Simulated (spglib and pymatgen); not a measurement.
LuZnCuAs2: trigonal, a = 4.0883 Å, b = 4.0883 Å, c = 6.6601 Å, α = 90.00°, β = 90.00°, γ = 120.00°.

Question: Give the spacings of the planes (120) and (1 2 -2) and the angle between them.

Answer: d(120) = 1.338 Å, d(1 2 -2) = 1.242 Å, angle between normals 21.9°; both lie in the zone [-2 1 0].

Question: Compute d for (3 -2 3) and (-1 1 0) and their interplanar angle.

Answer: d(3 -2 3) = 1.146 Å, d(-1 1 0) = 3.541 Å, angle between normals 144.0°; both lie in the zone [-3 -3 1].

Question: Compute d for (3 0 -1) and (1 -2 2) and their interplanar angle.

Answer: d(3 0 -1) = 1.162 Å, d(1 -2 2) = 1.742 Å, angle between normals 95.2°; both lie in the zone [-2 -7 -6].

The structure is the DFT-relaxed one (GGA, GGA+U or r2SCAN) of Materials Project entry mp-1222253. By spglib and pymatgen, symprec 0.01 Å.
